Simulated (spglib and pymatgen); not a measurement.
**PrCo3P2: one structure**

Space group Pmmn, origin choice 1 (No. 59); a = 3.7746 Å, b = 10.6807 Å, c = 12.4097 Å, α = 90.00°, β = 90.00°, γ = 90.00°

| atom | site | symmetry | x | y | z |
|---|---|---|---|---|---|
| Pr | 2b | mm2 | 0.5000 | 0.0000 | 0.4782 |
| Pr | 4e | m.. | 0.5000 | 0.1840 | 0.2060 |
| Co | 2a | mm2 | 0.0000 | 0.0000 | 0.8422 |
| Co | 2a | mm2 | 0.0000 | 0.0000 | 0.2945 |
| Co | 2b | mm2 | 0.5000 | 0.0000 | 0.0130 |
| Co | 4e | m.. | 0.0000 | 0.1665 | 0.0036 |
| Co | 4e | m.. | 0.0000 | 0.2032 | 0.5694 |
| Co | 4e | m.. | 0.0000 | 0.3824 | 0.2898 |
| P | 2a | mm2 | 0.0000 | 0.0000 | 0.1129 |
| P | 2a | mm2 | 0.0000 | 0.0000 | 0.6612 |
| P | 4e | m.. | 0.0000 | 0.1953 | 0.3861 |
| P | 4e | m.. | 0.0000 | 0.3493 | 0.1040 |

Primitive lattice vectors (Å):
```
 3.7746   0.0000   0.0000
 0.0000  10.6807   0.0000
 0.0000   0.0000  12.4097
```

Compute the reciprocal basis b1, b2, b3 (a_i·b_j = 2π δ_ij).

rows in 1/Å:
```
1.6646  0.0000  0.0000
0.0000  0.5883  0.0000
0.0000  0.0000  0.5063
```

Zone volume 0.4958 Å⁻³.

How many irreducible k-points remain of a Γ-centred 10×4×4 mesh, with time reversal?

54 of 160.

The structure is the DFT-relaxed one (GGA, GGA+U or r2SCAN) of Materials Project entry mp-1204360. (spglib and pymatgen; tolerance 0.01 Å.)
